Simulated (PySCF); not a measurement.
H2Cl2NTi (SMILES [NH2][Ti]([Cl])[Cl]), doublet, at a GFN2-xTB geometry (such geometries of metal compounds can be far from the true shape) (the multiplicity is a formal guess); MN15/6-31G run with PySCF.

Here is a job for PySCF.
```python
from pyscf import gto, scf, dft

mol = gto.M(
    atom='''
Ti    0.253274   -0.082351    0.189677
Cl   -1.190323   -1.498639   -0.468108
Cl   -0.074079    1.909756   -0.478806
N     1.665590   -0.541563    1.247365
H     2.388419    0.090293    1.594080
H     1.875258   -1.476618    1.598998
''',
    basis='6-31g',
    charge=0,
    spin=1,
    verbose=4,
)

mf = dft.UKS(mol)
mf.xc = 'mn15'
mf.grids.prune = dft.gen_grid.sg1_prune
mf.kernel()
```

It wrote (shortened):

```
PySCF version 2.14.0

[INPUT] verbose = 4
[INPUT] num. atoms = 6
[INPUT] num. electrons = 65
[INPUT] charge = 0
[INPUT] spin (= nelec alpha-beta = 2S) = 1
[INPUT] symmetry False subgroup None
[INPUT] Mole.unit = angstrom
[INPUT] Symbol           X                Y                Z      unit          X                Y                Z       unit  Magmom
[INPUT]  1 Ti     0.253274000000  -0.082351000000   0.189677000000 AA    0.478618494473  -0.155620836084   0.358437582129 Bohr   0.0
[INPUT]  2 Cl    -1.190323000000  -1.498639000000  -0.468108000000 AA   -2.249384469771  -2.832017269592  -0.884595916718 Bohr   0.0
[INPUT]  3 Cl    -0.074079000000   1.909756000000  -0.478806000000 AA   -0.139989021582   3.608915804745  -0.904812206798 Bohr   0.0
[INPUT]  4 N      1.665590000000  -0.541563000000   1.247365000000 AA    3.147508935814  -1.023405749198   2.357178227368 Bohr   0.0
[INPUT]  5 H      2.388419000000   0.090293000000   1.594080000000 AA    4.513457780708   0.170629040965   3.012374620647 Bohr   0.0
[INPUT]  6 H      1.875258000000  -1.476618000000   1.598998000000 AA    3.543724032900  -2.790403610603   3.021668293727 Bohr   0.0

nuclear repulsion = 335.400423375482
number of shells = 34
number of NR pGTOs = 212
number of NR cGTOs = 66
basis = 6-31g
ecp = {}

******** <class 'pyscf.dft.uks.UKS'> ********
method = UKS
initial guess = minao
damping factor = 0
level_shift factor = 0
DIIS = <class 'pyscf.scf.diis.CDIIS'>
diis_start_cycle = 1
diis_space = 8
diis_damp = 0
SCF conv_tol = 1e-09
SCF conv_tol_grad = None
SCF max_cycles = 50
direct_scf = True
direct_scf_tol = 1e-13
number electrons alpha = 33  beta = 32
XC library pyscf.dft.libxc version 7.1.2
    S. Lehtola, C. Steigemann, M. J. T. Oliveira, and M. A. L. Marques,  SoftwareX 7, 1–5 (2018)
XC functionals = mn15
    H. S. Yu, X. He, S. L. Li, and D. G. Truhlar,  Chem. Sci. 7, 5032–5051 (2016)
    H. S. Yu, X. He, S. L. Li, and D. G. Truhlar,  Chem. Sci. 7, 5032–5051 (2016)
radial grids:
    Treutler-Ahlrichs [JCP 102, 346 (1995); DOI:10.1063/1.469408] (M4) radial grids

becke partition: Becke, JCP 88, 2547 (1988); DOI:10.1063/1.454033
pruning grids: <function sg1_prune>
grids dens level: 3
symmetrized grids: False
atomic radii adjust function: <function treutler_atomic_radii_adjust>
small_rho_cutoff = 0
Set gradient conv threshold to 3.16228e-05
Traceback (most recent call last):
  File "input.py", line 21, in <module>
  File "<string>", line 2, in kernel
  File "site-packages/pyscf/scf/hf.py", line 2099, in scf
  File "site-packages/pyscf/scf/hf.py", line 132, in kernel
  File "site-packages/pyscf/dft/uks.py", line 42, in get_veff
  File "site-packages/pyscf/dft/uks.py", line 192, in initialize_grids
  File "site-packages/pyscf/dft/rks.py", line 506, in initialize_grids
  File "site-packages/pyscf/dft/gen_grid.py", line 653, in build
  File "<string>", line 6, in gen_atomic_grids
  File "site-packages/pyscf/dft/gen_grid.py", line 318, in gen_atomic_grids
  File "site-packages/pyscf/dft/gen_grid.py", line 81, in sg1_prune
IndexError: index 22 is out of bounds for axis 0 with size 19
```

The program refused the input.
